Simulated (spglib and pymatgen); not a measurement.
Space group I4/mmm (No. 139); a = 6.9157 Å, b = 6.9157 Å, c = 15.9341 Å, α = 90.00°, β = 90.00°, γ = 90.00°

```
atom  site  symmetry       x       y       z
----  ----  --------  ------  ------  ------
Rb      4e       4mm  0.0000  0.0000  0.3902
Rb      4d      -4m2  0.0000  0.5000  0.2500
In      8i      m2m.  0.0000  0.2954  0.0000
In      4e       4mm  0.0000  0.0000  0.1470
```

All In atoms are moved by 0.15 Å along [001], the rest is kept.

Question: Which space group has the crystal after this change?

Answer: Tetragonal, point group 4mm (order 8, from 16), Pearson symbol tI20. Geometry alone; nothing is said of energy. Sites in one of the equivalent settings:

Space group I4mm (No. 107); a = b = 6.9157 Å, c = 15.9341 Å, α = β = γ = 90.00°

```csv
atom,site,symmetry,x,y,z
Rb,2a,4mm,0.0000,0.0000,0.6098
Rb,2a,4mm,0.0000,0.0000,0.3902
Rb,4b,2mm.,0.0000,0.5000,0.2500
In,8d,.m.,0.0000,0.2954,0.0094
In,2a,4mm,0.0000,0.0000,0.8624
In,2a,4mm,0.0000,0.0000,0.1565
```

Structure: Materials Project mp-571505, relaxed with DFT. (spglib and pymatgen; tolerance 0.01 Å.)
